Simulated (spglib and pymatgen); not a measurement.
```
Zr6FeCl15
1.0
   -5.18593     5.18593     5.18593
    5.18593    -5.18593     5.18593
    5.18593     5.18593    -5.18593
Zr Fe Cl
6 1 15
Direct
  0.76078   0.76078   0.00000
  0.23922   0.23922   0.00000
  0.00000   0.76078   0.76078
  0.00000   0.23922   0.23922
  0.76078   0.00000   0.76078
  0.23922   0.00000   0.23922
  0.00000   0.00000   0.00000
  0.24724   0.24724   0.49448
  0.75276   0.75276   0.50552
  0.24724   0.75276   0.00000
  0.75276   0.24724   0.00000
  0.49448   0.24724   0.24724
  0.50552   0.75276   0.75276
  0.00000   0.24724   0.75276
  0.00000   0.75276   0.24724
  0.24724   0.49448   0.24724
  0.75276   0.50552   0.75276
  0.75276   0.00000   0.24724
  0.24724   0.00000   0.75276
  0.50000   0.50000   0.00000
  0.00000   0.50000   0.50000
  0.50000   0.00000   0.50000
```

Q: Give the reciprocal lattice vectors (with 2π) and the volume of the Brillouin zone.

A: rows in 1/Å:
```
0.0000  0.6058  0.6058
0.6058  0.0000  0.6058
0.6058  0.6058  0.0000
```

Zone volume 0.4446 Å⁻³.

Q: How many irreducible k-points remain of a Γ-centred 4×4×4 mesh, with time reversal?

A: 8 of 64.

Coordinates from mp-1192112 of the Materials Project (computed, not measured). By spglib and pymatgen, symprec 0.01 Å.
